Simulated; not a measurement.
We look at the energy of one form of BN over another. The value is E(A) − E(B), in meV per atom.

A: BN (P4₂/mnm), 8 atoms in the cell; this is a structure built by hand that this text hasn't matched to a measured one, k-point mesh 14×8×8 on the run's own vectors.
```
CELL_PARAMETERS angstrom
      0.00000     0.00000     2.54966
      4.42329     0.00000     0.00000
      0.00000     4.42329     0.00000
ATOMIC_POSITIONS crystal
  B  0.00000 0.17427 0.17427
  B  0.00000 0.82573 0.82573
  N  0.00000 0.81263 0.18737
  N  0.00000 0.18737 0.81263
  N  0.50000 0.68737 0.68737
  N  0.50000 0.31263 0.31263
  B  0.50000 0.32573 0.67427
  B  0.50000 0.67427 0.32573
```

B: BN (Pm-3n), 12 atoms in the cell; this is a structure built by hand that this text hasn't matched to a measured one, k-point mesh 8×8×8 on the run's own vectors.
```
BN
1.0
    4.44044     0.00000     0.00000
    0.00000     4.44044     0.00000
    0.00000     0.00000     4.44044
B N
6 6
Direct
  0.25000   0.00000   0.50000
  0.75000   0.00000   0.50000
  0.50000   0.25000   0.00000
  0.50000   0.75000   0.00000
  0.00000   0.50000   0.25000
  0.00000   0.50000   0.75000
  0.00000   0.25000   0.50000
  0.00000   0.75000   0.50000
  0.25000   0.50000   0.00000
  0.75000   0.50000   0.00000
  0.50000   0.00000   0.75000
  0.50000   0.00000   0.25000
```

Plane-wave PAW calculations with the program, its default PAW set, cutoff 420 eV, 500 eV for r2SCAN. The structures are at rest with PBE; other levels are single points on them. HSE06 runs on coarser k-point meshes, mended by the PBE difference between the two meshes. Neutral cells; Fermi-Dirac smearing of at most 0.05 eV in the solids, energies taken to zero width. The lattices are those relaxed with PBE, so at other levels the solids can be strained, which adds to the spread. A dispersion term (D3(BJ), or D4 for r2SCAN) was computed beside these levels and is taken off wherever the name lacks it. No zero-point or thermal terms. No structure search was made; lower ones may exist. No phonons were computed, so the higher form may be unstable once its symmetry is let go.

### Question
What value does HSE06 give?

### Answer
-175 meV/atom for A less B, so BN (P4₂/mnm) (A) lies lower.

### Question
How does the value move with the functional?

### Answer
```json
[
 {"Functional": "r2SCAN", "value (meV/atom)": "-193", "less HSE06": "-18"}
]
```

The levels span 18 meV/atom, from r2SCAN (-193) to HSE06 (-175).
